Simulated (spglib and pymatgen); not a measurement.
## SrPIr: a form to analyse

Space group P2₁3 (No. 198); a = 6.3485 Å, b = 6.3485 Å, c = 6.3485 Å, α = 90.00°, β = 90.00°, γ = 90.00°

| atom | site | symmetry | x | y | z |
|---|---|---|---|---|---|
| Sr | 4a | .3. | 0.1210 | 0.1210 | 0.1210 |
| P | 4a | .3. | 0.8399 | 0.8399 | 0.8399 |
| Ir | 4a | .3. | 0.4083 | 0.4083 | 0.4083 |

### Question
List the strongest reflections for Cu Kα radiation (λ = 1.54184 Å).

### Answer
Simulated powder pattern, Cu Kα, λ = 1.54184 Å (kinematic, ideal powder, no thermal factors, no anomalous dispersion; the 30 strongest lines at most, above 1 %, up to 2θ = 90°):

| 2θ (°) | d (Å) | I/Imax (%) | hkl |
|---|---|---|---|
| 19.78 | 4.489 | 27 | (110) |
| 24.28 | 3.665 | 23 | (111) |
| 28.11 | 3.174 | 8.2 | (200) |
| 31.51 | 2.839 | 100 | (201)+(210) |
| 34.61 | 2.592 | 79 | (211) |
| 40.18 | 2.245 | 1.9 | (220) |
| 42.73 | 2.116 | 16 | (221) |
| 45.16 | 2.008 | 13 | (310)+(301) |
| 47.50 | 1.914 | 13 | (311) |
| 49.75 | 1.833 | 3.4 | (222) |
| 51.93 | 1.761 | 9.4 | (302)+(320) |
| 54.05 | 1.697 | 55 | (321)+(312) |
| 58.12 | 1.587 | 13 | (400) |
| 60.09 | 1.540 | 16 | (401)+(322) |
| 62.02 | 1.496 | 3.3 | (411)+(330) |
| 63.92 | 1.456 | 14 | (331) |
| 65.79 | 1.420 | 1.6 | (420)+(402) |
| 67.62 | 1.385 | 15 | (412)+(421) |
| 69.44 | 1.354 | 3.0 | (332) |
| 73.01 | 1.296 | 4.5 | (422) |
| 74.77 | 1.270 | 4.9 | (430)+(403) |
| 76.51 | 1.245 | 9.5 | (413)+(431) |
| 78.25 | 1.222 | 11 | (333)+(511) |
| 81.68 | 1.179 | 17 | (520)+(502) |
| 83.38 | 1.159 | 7.0 | (512)+(521) |
| 86.77 | 1.122 | 5.3 | (440) |
| 88.47 | 1.105 | 5.4 | (441)+(522) |

Structure: Materials Project mp-12923, relaxed with DFT. Worked out with spglib and pymatgen to 0.01 Å.
